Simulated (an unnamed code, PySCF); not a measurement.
This unnamed-code input computes a PBE/def2-TZVPD energy:

Input for the unnamed code:
```yaml
crystal:
  periodic: [false, false, false]
  atoms:
    - {symbol: B, position_ang: [0.01974253, 0.02974738, -1.71195328]}
    - {symbol: Na, position_ang: [-0.01462358, -0.02203431, 1.26806862]}
    - {symbol: H, position_ang: [1.21694813, 0.03048893, -1.78254692]}
    - {symbol: H, position_ang: [-0.57698069, 1.06745601, -1.78521617]}
    - {symbol: H, position_ang: [-0.57782073, -1.00430438, -1.82122535]}
basis:
  gaussian:
    orbitals: def2-TZVPD
hamiltonian:
  xc: {name: PBE}
total_charge: -1
output: {forces: true}
```

Question: Write an input for the same energy in PySCF and say what it gives.

Answer: 
```python
from pyscf import gto, scf, dft

mol = gto.M(
    atom='''
    B     0.01974253    0.02974738   -1.71195328
    Na   -0.01462358   -0.02203431    1.26806862
    H     1.21694813    0.03048893   -1.78254692
    H    -0.57698069    1.06745601   -1.78521617
    H    -0.57782073   -1.00430438   -1.82122535
    ''',
    basis='def2-tzvpd',
    charge=-1,
    spin=0,
    verbose=4,
)

mf = dft.RKS(mol, xc='pbe').density_fit(auxbasis='def2-universal-jkfit')
mf.grids.level = 3
mf.conv_tol = 1e-9
mf.max_cycle = 100
mf.max_memory = 1500
mf.kernel()
if not mf.converged:
    mf = mf.newton()
    mf.kernel(mf.make_rdm1())
mf.analyze()
```
It gives -188.76706 Eh, and the unnamed code -188.76700 Eh, a difference of 0.06 mEh, from the treatment of integrals and grids.

It need not be the lowest isomer of its formula.
